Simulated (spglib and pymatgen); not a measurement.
```yaml
crystal:
  lattice:
    - [0.00000, 4.96692, 4.96692]
    - [4.96692, 0.00000, 4.96692]
    - [4.96692, 4.96692, 0.00000]
  atoms:
    - { symbol: Cs, position: [0.25000, 0.25000, 0.25000] }
    - { symbol: Cs, position: [0.75000, 0.75000, 0.75000] }
    - { symbol: Rb, position: [0.50000, 0.50000, 0.50000] }
    - { symbol: Pb, position: [0.00000, 0.00000, 0.00000] }
    - { symbol: F, position: [0.22855, 0.77145, 0.77145] }
    - { symbol: F, position: [0.77145, 0.22855, 0.22855] }
    - { symbol: F, position: [0.77145, 0.22855, 0.77145] }
    - { symbol: F, position: [0.22855, 0.77145, 0.22855] }
    - { symbol: F, position: [0.77145, 0.77145, 0.22855] }
    - { symbol: F, position: [0.22855, 0.22855, 0.77145] }
```

Problem. Give the reciprocal lattice vectors (with 2π) and the volume of the Brillouin zone.

Solution. rows in 1/Å:
```
-0.6325   0.6325   0.6325
 0.6325  -0.6325   0.6325
 0.6325   0.6325  -0.6325
```

Zone volume 1.012 Å⁻³.

Problem. How many irreducible k-points remain of a Γ-centred 4×4×4 mesh, with time reversal?

Solution. 8 of 64.

The structure is the DFT-relaxed one (GGA, GGA+U or r2SCAN) of Materials Project entry mp-989525. Analysis: spglib and pymatgen, 0.01 Å.
